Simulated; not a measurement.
SiRu in P6/mmm

Space group P6/mmm (No. 191); a = b = 5.347 Å, c = 3.807 Å, α = β = 90.00°, γ = 120.00°

```json
[
 {"atom": "Ru", "site": "3f", "symmetry": "mmm", "x": "0.0000", "y": "0.5000", "z": "0.0000"},
 {"atom": "Si", "site": "1a", "symmetry": "6/mmm", "x": "0.0000", "y": "0.0000", "z": "0.0000"},
 {"atom": "Si", "site": "2d", "symmetry": "-6m2", "x": "0.3333", "y": "0.6667", "z": "0.5000"}
]
```

Problem. List all atoms of the conventional cell.

Solution. 6 atoms, in fractional coordinates:

```json
[
 {"atom": "Ru", "x": "0.0000", "y": "0.5000", "z": "0.0000"},
 {"atom": "Ru", "x": "0.5000", "y": "0.0000", "z": "0.0000"},
 {"atom": "Ru", "x": "0.5000", "y": "0.5000", "z": "0.0000"},
 {"atom": "Si", "x": "0.0000", "y": "0.0000", "z": "0.0000"},
 {"atom": "Si", "x": "0.3333", "y": "0.6667", "z": "0.5000"},
 {"atom": "Si", "x": "0.6667", "y": "0.3333", "z": "0.5000"}
]
```

The structure was relaxed: PBE, not spin-polarised, no dispersion term. These elements were put into this structure type; it need not be a real phase. Worked out with spglib and pymatgen to 0.01 Å.
